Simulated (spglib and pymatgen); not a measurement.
```cif
data_Cs2O4
_chemical_formula_sum 'Cs2 O4'
_space_group_name_H-M_alt 'I4/mmm'
_space_group_IT_number 139
_space_group_name_Hall '-I 4 2'
_cell_length_a 4.36553
_cell_length_b 4.36553
_cell_length_c 7.25386
_cell_angle_alpha 90.000
_cell_angle_beta 90.000
_cell_angle_gamma 90.000
loop_
_atom_site_label
_atom_site_type_symbol
_atom_site_symmetry_multiplicity
_atom_site_Wyckoff_symbol
_atom_site_fract_x
_atom_site_fract_y
_atom_site_fract_z
_atom_site_occupancy
Cs1 Cs 2 a 0.00000 0.00000 0.00000 1
O1 O 4 e 0.00000 0.00000 0.40766 1
```

Task: List the strongest reflections for neutron radiation (λ = 1.5401 Å).

Result: Simulated powder pattern, neutron, λ = 1.5401 Å (kinematic, ideal powder, no thermal factors, coherent scattering alone; the 30 strongest lines at most, above 1 %, up to 2θ = 90°):

| 2θ (°) | d (Å) | I/Imax (%) | hkl |
|---|---|---|---|
| 23.76 | 3.740 | 18 | (101) |
| 24.52 | 3.627 | 24 | (002) |
| 28.89 | 3.087 | 100 | (110) |
| 38.24 | 2.351 | 41 | (112) |
| 41.32 | 2.183 | 52 | (200) |
| 42.70 | 2.115 | 18 | (103) |
| 48.22 | 1.885 | 10 | (211) |
| 48.63 | 1.870 | 27 | (202) |
| 59.01 | 1.564 | 1.2 | (114) |
| 59.86 | 1.543 | 28 | (220) |
| 60.92 | 1.519 | 20 | (213) |
| 65.33 | 1.427 | 3.1 | (301) |
| 65.67 | 1.420 | 17 | (222) |
| 67.02 | 1.395 | 1.0 | (204) |
| 67.81 | 1.381 | 47 | (310) |
| 68.02 | 1.377 | 45 | (105) |
| 73.29 | 1.290 | 29 | (312) |
| 76.29 | 1.247 | 7.5 | (303) |
| 79.13 | 1.209 | 1.0 | (006) |
| 80.30 | 1.194 | 4.8 | (321) |
| 82.80 | 1.164 | 71 | (215) |
| 86.32 | 1.126 | 3.7 | (116) |
| 89.02 | 1.098 | 1.5 | (314) |
| 89.75 | 1.091 | 17 | (400) |

Structure: Materials Project mp-1441, relaxed with DFT. (spglib and pymatgen; tolerance 0.01 Å.)
